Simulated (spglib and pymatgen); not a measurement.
SmAgO2 in P6₃/mmc

Space group P6₃/mmc (No. 194); a = 3.633 Å, b = 3.633 Å, c = 12.408 Å, α = 90.00°, β = 90.00°, γ = 120.00°

```json
[
 {"atom": "Sm", "site": "2a", "symmetry": "-3m.", "x": "0.0000", "y": "0.0000", "z": "0.0000"},
 {"atom": "Ag", "site": "2c", "symmetry": "-6m2", "x": "0.3333", "y": "0.6667", "z": "0.2500"},
 {"atom": "O", "site": "4f", "symmetry": "3m.", "x": "0.3333", "y": "0.6667", "z": "0.0849"}
]
```

All Sm atoms are moved by 0.15 Å along [001], the rest is kept.

Question: What space group results, and how do the sites split?

Answer: Hexagonal, point group 6mm (order 12, from 24), Pearson symbol hP8. Geometry alone; nothing is said of energy. Sites in one of the equivalent settings:

Space group P6₃mc (No. 186); a = b = 3.6330 Å, c = 12.4078 Å, α = β = 90.00°, γ = 120.00°

```json
[
 {"atom": "Sm", "site": "2a", "symmetry": "3m.", "x": "0.0000", "y": "0.0000", "z": "0.0121"},
 {"atom": "Ag", "site": "2b", "symmetry": "3m.", "x": "0.3333", "y": "0.6667", "z": "0.2500"},
 {"atom": "O", "site": "2b", "symmetry": "3m.", "x": "0.3333", "y": "0.6667", "z": "0.0849"},
 {"atom": "O", "site": "2b", "symmetry": "3m.", "x": "0.3333", "y": "0.6667", "z": "0.4151"}
]
```

Coordinates from mp-754110 of the Materials Project (computed, not measured). (spglib and pymatgen; tolerance 0.01 Å.)
